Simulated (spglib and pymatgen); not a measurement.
Space group Pm-3m (No. 221); a = b = c = 5.4257 Å, α = β = γ = 90.00°

| atom | site | symmetry | x | y | z |
|---|---|---|---|---|---|
| Cs | 1a | m-3m | 0.0000 | 0.0000 | 0.0000 |
| Yb | 1b | m-3m | 0.5000 | 0.5000 | 0.5000 |
| Cl | 3c | 4/mm.m | 0.0000 | 0.5000 | 0.5000 |

Expand the sites to the full conventional cell.

5 atoms, in fractional coordinates:

```json
[
 {"atom": "Cs", "x": "0.0000", "y": "0.0000", "z": "0.0000"},
 {"atom": "Yb", "x": "0.5000", "y": "0.5000", "z": "0.5000"},
 {"atom": "Cl", "x": "0.0000", "y": "0.5000", "z": "0.5000"},
 {"atom": "Cl", "x": "0.5000", "y": "0.0000", "z": "0.5000"},
 {"atom": "Cl", "x": "0.5000", "y": "0.5000", "z": "0.0000"}
]
```

The structure is the DFT-relaxed one (GGA, GGA+U or r2SCAN) of Materials Project entry mp-1070599. By spglib and pymatgen, symprec 0.01 Å.
